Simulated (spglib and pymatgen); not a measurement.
Given:

```
CELL_PARAMETERS angstrom
     -1.99525     1.99525     5.13284
      1.99525    -1.99525     5.13284
      1.99525     1.99525    -5.13284
ATOMIC_POSITIONS crystal
  Er 0.00000 0.00000 0.00000
  Cu 0.25000 0.75000 0.50000
  Cu 0.75000 0.25000 0.50000
  Ge 0.61835 0.61835 0.00000
  Ge 0.38165 0.38165 0.00000
```

Q: Find the space group, the conventional cell and the occupied Wyckoff positions.

A: Tetragonal, point group 4/mmm, Pearson symbol tI10; the primitive cell holds 5 atoms. Sites, in one of the equivalent choices of origin:

Space group I4/mmm (No. 139); a = 3.990 Å, b = 3.990 Å, c = 10.266 Å, α = 90.00°, β = 90.00°, γ = 90.00°

```json
[
 {"atom": "Er", "site": "2a", "symmetry": "4/mmm", "x": "0.0000", "y": "0.0000", "z": "0.0000"},
 {"atom": "Cu", "site": "4d", "symmetry": "-4m2", "x": "0.0000", "y": "0.5000", "z": "0.2500"},
 {"atom": "Ge", "site": "4e", "symmetry": "4mm", "x": "0.0000", "y": "0.0000", "z": "0.3817"}
]
```

Coordinates from mp-5083 of the Materials Project (computed, not measured). By spglib and pymatgen, symprec 0.01 Å.
